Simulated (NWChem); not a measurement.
|  | SMILES | formula | geometry optimised at |
|---|---|---|---|
| A | C=C[SiH](F)F | C2H4F2Si | B3LYP/6-31G* (spherical d) |
| B | C1O[SiH2]O1 | CH4O2Si | B3LYP/6-31G* (spherical d) |
| C | CC=C=CN | C4H7N | B3LYP/6-31G* (spherical d) |
| D | O=CO[SiH3] | CH4O2Si | B3LYP/6-31G* (spherical d) |

Rank by dipole moment, lowest first, as NWChem gives it at B3LYP/def2-TZVP. Flexible species stand in one conformer each, which need not be the lowest.

B (0.40 D), C (1.07 D), D (1.58 D), A (2.23 D)
